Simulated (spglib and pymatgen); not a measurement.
**LuPO₄ in I4₁/amd**

```cif
data_Lu4O16P4
_chemical_formula_sum 'Lu4 P4 O16'
_space_group_name_H-M_alt 'I41/amd :1'
_space_group_IT_number 141
_space_group_name_Hall 'I 4bw 2bw -1bw'
_cell_length_a 6.73423
_cell_length_b 6.73423
_cell_length_c 5.91376
_cell_angle_alpha 90.000
_cell_angle_beta 90.000
_cell_angle_gamma 90.000
loop_
_atom_site_label
_atom_site_type_symbol
_atom_site_symmetry_multiplicity
_atom_site_Wyckoff_symbol
_atom_site_fract_x
_atom_site_fract_y
_atom_site_fract_z
_atom_site_occupancy
Lu1 Lu 4 a 0.00000 0.00000 0.00000 1
P1 P 4 b 0.00000 0.00000 0.50000 1
O1 O 16 h 0.32251 0.00000 0.08691 1
```

Task: Decompose the zone-centre vibrations into irreducible representations and say which are IR or Raman active.

Result: Point group 4/mmm, 12 atoms in the primitive cell, 36 modes. Γ = 2A1g + A2g + 4B1g + B2g + 5Eg + A1u + 4A2u + B1u + 2B2u + 5Eu. Acoustic: A2u + Eu. IR active: 3A2u + 4Eu. Raman active: 2A1g + 4B1g + B2g + 5Eg. Silent: A2g + A1u + B1u + 2B2u. (Labels as in phonopy's character tables, standard setting.)

The structure is the DFT-relaxed one (GGA, GGA+U or r2SCAN) of Materials Project entry mp-2940. By spglib and pymatgen, symprec 0.01 Å.
